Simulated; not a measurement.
Breaking a bond: HCl, singlet.

RKS-PBE = restricted PBE/cc-pVTZ; MRCISD+Q = unnamed code with FIC MRCISD+Q on CASSCF(8,5)/cc-pVTZ, frozen core.

Energies relative to the lowest point of each curve near equilibrium, in eV:

| R / Å | RKS-PBE |
|---|---|
| 1.10 | 0.797 |
| 1.22 | 0.085 |
| 1.26 | 0.013 |
| 1.28 | 0.000 |
| 1.32 | 0.010 |
| 1.33 | 0.020 |
| 1.40 | 0.146 |
| 1.49 | 0.422 |
| 2.29 | 3.587 |
| 2.81 | 4.809 |
| 3.13 | 5.258 |
| 3.80 | 5.759 |

Task: Estimate the MRCISD+Q values at these points.

Result: 1.10: 0.717; 1.22: 0.058; 1.26: 0.005; 1.28: 0.000; 1.32: 0.028; 1.33: 0.041; 1.40: 0.196; 1.49: 0.505; 2.29: 3.560; 2.81: 4.272; 3.13: 4.407; 3.80: 4.478 (eV).

The restricted form behind RKS-PBE keeps the bonding electrons paired and can't separate into open-shell fragments.
